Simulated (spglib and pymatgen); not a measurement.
# Sr$_{2}$YReO$_{6}$: a form to analyse

Space group Fm-3m (No. 225); a = b = c = 8.3563 Å, α = β = γ = 90.00°

```
atom  site  symmetry       x       y       z
----  ----  --------  ------  ------  ------
Sr      8c      -43m  0.2500  0.2500  0.2500
Y       4b      m-3m  0.5000  0.5000  0.5000
Re      4a      m-3m  0.0000  0.0000  0.0000
O      24e      4m.m  0.0000  0.0000  0.2357
```

### Question
List the strongest reflections for Fe Kα radiation (λ = 1.93735 Å).

### Answer
Simulated powder pattern, Fe Kα, λ = 1.93735 Å (kinematic, ideal powder, no thermal factors, no anomalous dispersion; the 30 strongest lines at most, above 1 %, up to 2θ = 90°):

| 2θ (°) | I/Imax (%) | hkl |
|---|---|---|
| 23.17 | 14 | (111) |
| 26.81 | 13 | (200) |
| 38.28 | 100 | (220) |
| 45.22 | 6.3 | (311) |
| 55.25 | 31 | (400) |
| 60.70 | 2.3 | (331) |
| 62.45 | 5.0 | (420) |
| 69.21 | 39 | (422) |
| 74.08 | 2.9 | (511)+(333) |
| 81.95 | 20 | (440) |
| 86.60 | 3.0 | (531) |
| 88.14 | 2.6 | (442)+(600) |

The structure is the DFT-relaxed one (GGA, GGA+U or r2SCAN) of Materials Project entry mp-7889. (spglib and pymatgen; tolerance 0.01 Å.)
